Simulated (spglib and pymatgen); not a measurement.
# EuCuAs structure problem

```
CELL_PARAMETERS angstrom
      4.19879     0.00000     0.00000
     -2.09940     3.63626     0.00000
      0.00000     0.00000     8.33400
ATOMIC_POSITIONS crystal
  Eu 0.00000 0.00000 0.50000
  Eu 0.00000 0.00000 0.00000
  Cu 0.66667 0.33333 0.25000
  Cu 0.33333 0.66667 0.75000
  As 0.33333 0.66667 0.25000
  As 0.66667 0.33333 0.75000
```

Problem. Write the same structure as an XYZ file.

Solution. 
```xyz
6
Lattice="4.1988 0.0000 0.0000 -2.0994 3.6363 0.0000 0.0000 0.0000 8.3340" Properties=species:S:1:pos:R:3 pbc="T T T"
Eu     0.0000     0.0000     4.1670
Eu     0.0000     0.0000     0.0000
Cu     2.0994     1.2121     2.0835
Cu     0.0000     2.4242     6.2505
As     0.0000     2.4242     2.0835
As     2.0994     1.2121     6.2505
```

Coordinates from mp-22277 of the Materials Project (computed, not measured). By spglib and pymatgen, symprec 0.01 Å.
